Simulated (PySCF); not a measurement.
Gas-phase reaction: 6 H2SiO → Si3O3 + c-Si3H6 + 3 H2O

Method: PySCF energies (xtb for GFN2) plus ideal-gas RRHO corrections (1 bar). † marks an energy on the PBE0/def2-TZVP geometry and frequencies; other levels use their own. MP2 and CCSD(T) freeze the core. 6-31G* has spherical d functions here. All species are closed-shell singlets. B3LYP is the form with VWN-RPA correlation. H2SiO, Si3O3, c-Si3H6: computed as isolated molecules; such fragments, hydroxides, amides, oligomers or adducts are transient or little studied in the gas. MP2 isn't extrapolated to the basis-set limit. CCSD(T) isn't extrapolated to the basis-set limit. Warning, large T1 diagnostic: H2SiO (CCSD(T)/def2-SVP†, CCSD(T)/def2-TZVPP†).

```tsv
level	ΔH°(298 K), kJ
B3LYP/6-31G*	___
B3LYP/def2-TZVP†	___
CCSD(T)/def2-SVP†	-628
CCSD(T)/def2-TZVPP†	-620
GFN2-xTB	___
MP2/def2-TZVPP†	-551
PBE0/def2-SVP†	-724
r2SCAN/def2-TZVP†	___
ωB97M-V/def2-TZVP†	-636
ωB97X-V/def2-TZVP†	-618
```

### Question
Complete the blanks.

### Answer

- B3LYP/6-31G*, ΔH°(298 K), kJ: -518
- B3LYP/def2-TZVP†, ΔH°(298 K), kJ: -537
- GFN2-xTB, ΔH°(298 K), kJ: 786
- r2SCAN/def2-TZVP†, ΔH°(298 K), kJ: -579
